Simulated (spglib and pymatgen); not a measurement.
```cif
data_CuGd2O14S2Te2
_chemical_formula_sum 'Gd2 Cu1 Te2 S2 O14'
_space_group_name_H-M_alt 'P-1'
_space_group_IT_number 2
_space_group_name_Hall '-P 1'
_cell_length_a 5.23754
_cell_length_b 8.02185
_cell_length_c 8.26661
_cell_angle_alpha 62.008
_cell_angle_beta 74.254
_cell_angle_gamma 85.333
loop_
_atom_site_label
_atom_site_type_symbol
_atom_site_symmetry_multiplicity
_atom_site_Wyckoff_symbol
_atom_site_fract_x
_atom_site_fract_y
_atom_site_fract_z
_atom_site_occupancy
Gd1 Gd 2 i 0.07110 0.25100 0.01780 1
Cu1 Cu 1 b 0.00000 0.00000 0.50000 1
Te1 Te 2 i 0.50920 0.26920 0.34850 1
S1 S 2 i 0.25380 0.74630 0.25360 1
O1 O 2 i 0.14560 0.58550 0.24440 1
O2 O 2 i 0.13870 0.74670 0.43610 1
O3 O 2 i 0.45290 0.26120 0.78130 1
O4 O 2 i 0.17780 0.91920 0.09480 1
O5 O 2 i 0.74460 0.43800 0.11240 1
O6 O 2 i 0.26870 0.18690 0.25900 1
O7 O 2 i 0.74750 0.07150 0.34480 1
```

### Question
Compute the powder pattern for Fe Kα radiation (λ = 1.93735 Å).

### Answer
Simulated powder pattern, Fe Kα, λ = 1.93735 Å (kinematic, ideal powder, no thermal factors, no anomalous dispersion; the 30 strongest lines at most, above 1 %, up to 2θ = 90°):

| 2θ (°) | I/Imax (%) | hkl |
|---|---|---|
| 15.82 | 16 | (001) |
| 16.31 | 68 | (011) |
| 23.63 | 34 | (101) |
| 28.07 | 16 | (021) |
| 28.20 | 30 | (012) |
| 30.31 | 20 | (-1 1 1) |
| 30.68 | 67 | (-1 0 1) |
| 30.95 | 76 | (112) |
| 31.79 | 100 | (020) |
| 33.84 | 47 | (102) |
| 34.42 | 42 | (121) |
| 37.66 | 75 | (-1 2 1) |
| 38.59 | 29 | (1 1 -1) |
| 43.24 | 31 | (1 -1 2) |
| 43.93 | 14 | (-1 2 2) |
| 43.95 | 27 | (023) |
| 44.09 | 33 | (-1 0 2) |
| 44.91 | 28 | (211) |
| 45.27 | 14 | (200) |
| 46.63 | 33 | (132) |
| 48.64 | 21 | (2 -1 1) |
| 48.77 | 20 | (003) |
| 51.08 | 23 | (1 2 -1) |
| 54.00 | 25 | (213) |
| 56.54 | 13 | (1 -2 2) |
| 58.03 | 12 | (042)+(114) |
| 61.04 | 15 | (-2 1 2) |
| 66.43 | 22 | (040)+(1 3 -1) |
| 71.75 | 14 | (2 -3 1) |
| 72.65 | 15 | (0 -2 3) |

Coordinates from mp-1190515 of the Materials Project (computed, not measured). Analysis: spglib and pymatgen, 0.01 Å.
